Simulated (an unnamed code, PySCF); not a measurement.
Isomers of C2H2Cl2: 1 is Cl/C=C\Cl, 2 is Cl/C=C/Cl; one conformer of each (the lowest of an xTB search), B3LYP-D3(BJ)/def2-TZVP minima.
Isomer 1 (charge 0, multiplicity 1):
```csv
atom,x (Å),y (Å),z (Å)
Cl,1.7249,1.1427,0.0511
C,0.6509,-0.2010,0.0135
C,-0.6709,-0.1176,-0.0169
Cl,-1.5681,1.3505,-0.0245
H,1.1407,-1.1636,0.0162
H,-1.2775,-1.0110,-0.0394
```
Isomer 2 (charge 0, multiplicity 1):
```xyz
6

Cl     2.115     0.400     0.000
C      0.558    -0.355     0.001
C     -0.558     0.355    -0.001
Cl    -2.115    -0.400     0.001
H      0.582    -1.434     0.004
H     -0.582     1.434    -0.004
```

No zero-point or thermal terms.

Rows in 3-21G, 6-31G* carry no dispersion term and start afresh at each structure (6-31G* with six Cartesian d functions).

Codes used: the unnamed code with Gaussian orbitals; PySCF for 3-21G rows, 6-31G* rows. Values without a source in brackets are computed.

Q: One of these levels gives 1.3 kJ/mol for the electronic energy of isomer 2 less that of isomer 1. Name it.
A) r2SCAN/def2-TZVPP
B) BP86/6-31G*
C) SVWN5/def2-TZVPP
D) HF/3-21G

A: B, BP86/6-31G*. The others give -4.6 (HF/3-21G), 5.0 (SVWN5/def2-TZVPP), 3.2 (r2SCAN/def2-TZVPP)
